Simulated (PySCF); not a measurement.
Gas-phase reaction: 3 HBr + 3 AlBr → 2 AlBr3 + AlH3

Energies from PySCF (xtb for GFN2), thermal terms from the rigid-rotor harmonic-oscillator model, ideal gas at 1 bar. † marks an energy on the PBE0/def2-TZVP geometry and frequencies; other levels use their own. 6-31G* has spherical d functions here. All species are closed-shell singlets. B3LYP is the form with VWN-RPA correlation. Br: all electrons, no relativistic terms. AlH3: computed as isolated molecules; such fragments, hydroxides, amides, oligomers or adducts are transient or little studied in the gas.

```csv
level,"ΔH°(298 K), kJ"
B3LYP/6-31G*,(withheld)
B3LYP/def2-TZVP†,-551
BLYP/def2-TZVP†,-504
GFN2-xTB,(withheld)
HF/6-31G*,-607
M06-2X/def2-TZVP†,(withheld)
PBE/def2-SVP,-575
PBE0/def2-QZVP†,-600
PBE0/def2-TZVP,(withheld)
ωB97M-V/def2-TZVP†,-587
ωB97X-V/def2-TZVP†,-645
```

Question: Fill in the missing entries.

Answer: 
- B3LYP/6-31G*, ΔH°(298 K), kJ: -558
- GFN2-xTB, ΔH°(298 K), kJ: -1023
- M06-2X/def2-TZVP†, ΔH°(298 K), kJ: -590
- PBE0/def2-TZVP, ΔH°(298 K), kJ: -601
